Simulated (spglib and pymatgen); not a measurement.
Space group Fmmm (No. 69); a = 9.470 Å, b = 10.117 Å, c = 15.134 Å, α = 90.00°, β = 90.00°, γ = 90.00°

| atom | site | symmetry | x | y | z |
|---|---|---|---|---|---|
| Cs | 8f | 222 | 0.2500 | 0.2500 | 0.2500 |
| Cs | 8h | m2m | 0.0000 | 0.2860 | 0.0000 |
| P | 16n | .m. | 0.1960 | 0.0000 | 0.0709 |
| P | 8i | mm2 | 0.0000 | 0.0000 | 0.1425 |

Question: List all atoms of the conventional cell.

Answer: 40 atoms, in fractional coordinates:

```csv
atom,x,y,z
Cs,0.2500,0.2500,0.2500
Cs,0.2500,0.2500,0.7500
Cs,0.2500,0.7500,0.2500
Cs,0.2500,0.7500,0.7500
Cs,0.7500,0.2500,0.2500
Cs,0.7500,0.2500,0.7500
Cs,0.7500,0.7500,0.2500
Cs,0.7500,0.7500,0.7500
Cs,0.0000,0.2140,0.5000
Cs,0.0000,0.2860,0.0000
Cs,0.0000,0.7140,0.0000
Cs,0.0000,0.7860,0.5000
Cs,0.5000,0.2140,0.0000
Cs,0.5000,0.2860,0.5000
Cs,0.5000,0.7140,0.5000
Cs,0.5000,0.7860,0.0000
P,0.1960,0.0000,0.0709
P,0.1960,0.0000,0.9291
P,0.1960,0.5000,0.4291
P,0.1960,0.5000,0.5709
P,0.3040,0.0000,0.4291
P,0.3040,0.0000,0.5709
P,0.3040,0.5000,0.0709
P,0.3040,0.5000,0.9291
P,0.6960,0.0000,0.4291
P,0.6960,0.0000,0.5709
P,0.6960,0.5000,0.0709
P,0.6960,0.5000,0.9291
P,0.8040,0.0000,0.0709
P,0.8040,0.0000,0.9291
P,0.8040,0.5000,0.4291
P,0.8040,0.5000,0.5709
P,0.0000,0.0000,0.1425
P,0.0000,0.0000,0.8575
P,0.0000,0.5000,0.3575
P,0.0000,0.5000,0.6425
P,0.5000,0.0000,0.3575
P,0.5000,0.0000,0.6425
P,0.5000,0.5000,0.1425
P,0.5000,0.5000,0.8575
```

The structure is the DFT-relaxed one (GGA, GGA+U or r2SCAN) of Materials Project entry mp-14652. Analysis: spglib and pymatgen, 0.01 Å.
